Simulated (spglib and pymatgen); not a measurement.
# Sr4Zn(IrO4)3 in P-1

Space group P-1 (No. 2); a = 5.643 Å, b = 5.674 Å, c = 7.964 Å, α = 89.57°, β = 89.91°, γ = 89.95°

| atom | site | symmetry | x | y | z |
|---|---|---|---|---|---|
| Sr | 2i | 1 | 0.5028 | 0.4658 | 0.2422 |
| Sr | 2i | 1 | 0.0096 | 0.0384 | 0.7585 |
| Zn | 1c | -1 | 0.0000 | 0.5000 | 0.0000 |
| Ir | 1f | -1 | 0.5000 | 0.0000 | 0.5000 |
| Ir | 1g | -1 | 0.0000 | 0.5000 | 0.5000 |
| Ir | 1d | -1 | 0.5000 | 0.0000 | 0.0000 |
| O | 2i | 1 | 0.7749 | 0.2098 | 0.0296 |
| O | 2i | 1 | 0.2980 | 0.2990 | 0.5380 |
| O | 2i | 1 | 0.7984 | 0.2029 | 0.4635 |
| O | 2i | 1 | 0.7074 | 0.7239 | 0.0325 |
| O | 2i | 1 | 0.4262 | 0.0126 | 0.2490 |
| O | 2i | 1 | 0.0599 | 0.5070 | 0.2594 |

**Question.** Generate every atomic position in the conventional cell.

**Answer.** 20 atoms, in fractional coordinates:

```csv
atom,x,y,z
Sr,0.4972,0.5342,0.7578
Sr,0.5028,0.4658,0.2422
Sr,0.0096,0.0384,0.7585
Sr,0.9904,0.9616,0.2415
Zn,0.0000,0.5000,0.0000
Ir,0.5000,0.0000,0.5000
Ir,0.0000,0.5000,0.5000
Ir,0.5000,0.0000,0.0000
O,0.2251,0.7902,0.9704
O,0.7749,0.2098,0.0296
O,0.2980,0.2990,0.5380
O,0.7020,0.7010,0.4620
O,0.2016,0.7971,0.5365
O,0.7984,0.2029,0.4635
O,0.2926,0.2761,0.9675
O,0.7074,0.7239,0.0325
O,0.4262,0.0126,0.2490
O,0.5738,0.9874,0.7510
O,0.0599,0.5070,0.2594
O,0.9401,0.4930,0.7406
```

The structure is the DFT-relaxed one (GGA, GGA+U or r2SCAN) of Materials Project entry mp-1218538. (spglib and pymatgen; tolerance 0.01 Å.)
